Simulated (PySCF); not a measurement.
Gas-phase reaction: 2 B(OH)₃ + B ⇌ (HBO₂)₃ + 3 H

Energies from PySCF (xtb for GFN2), thermal terms from the rigid-rotor harmonic-oscillator model, ideal gas at 1 bar. S°(298 K) at PBE0/def2-TZVP differs from the NASA 1993 table for (HBO₂)₃ (+10 J/mol/K); whether the harmonic model or the table's entry is off was not settled. † marks an energy on the PBE0/def2-TZVP geometry and frequencies; other levels use their own. CCSD(T) freezes the core. Open shells (unrestricted): B (multiplicity 2, electronic degeneracy 6), H (multiplicity 2); the rest are closed-shell singlets. GFN2 has no spin-polarisation term. Spin-orbit splitting is ignored; it lowers the true energy and changes the entropy of B. B3LYP is the form with VWN-RPA correlation. CCSD(T) isn't extrapolated to the basis-set limit. The harmonic model lacks anharmonicity and excited electronic states, which grow with temperature; levels with a mode under 35 cm⁻¹ are left out. Internal rotation in B(OH)₃, (HBO₂)₃ is treated as a harmonic vibration of one conformer, which makes the entropy rough.

ΔH° and ΔS° at 298 K: B3LYP/def2-TZVP† -160 kJ, 8 J/K; CCSD(T)/def2-SVP† -212 kJ, 8 J/K; GFN2-xTB -279 kJ, 10 J/K; HF/def2-TZVP† -254 kJ, 8 J/K.

Task: With the heat capacities included, give log10 K (1 bar) at 500, 800, 1000, 1800, 2500 K from B3LYP/def2-TZVP†, CCSD(T)/def2-SVP†, GFN2-xTB, HF/def2-TZVP†.

Result: 
```json
[
 {"T (K)": "500", "B3LYP/def2-TZVP†": "17.3", "CCSD(T)/def2-SVP†": "22.7", "GFN2-xTB": "29.8", "HF/def2-TZVP†": "27.1"},
 {"T (K)": "800", "B3LYP/def2-TZVP†": "11.4", "CCSD(T)/def2-SVP†": "14.8", "GFN2-xTB": "19.3", "HF/def2-TZVP†": "17.5"},
 {"T (K)": "1000", "B3LYP/def2-TZVP†": "9.5", "CCSD(T)/def2-SVP†": "12.2", "GFN2-xTB": "15.9", "HF/def2-TZVP†": "14.4"},
 {"T (K)": "1800", "B3LYP/def2-TZVP†": "6.5", "CCSD(T)/def2-SVP†": "8.0", "GFN2-xTB": "10.1", "HF/def2-TZVP†": "9.2"},
 {"T (K)": "2500", "B3LYP/def2-TZVP†": "5.6", "CCSD(T)/def2-SVP†": "6.6", "GFN2-xTB": "8.2", "HF/def2-TZVP†": "7.5"}
]
```
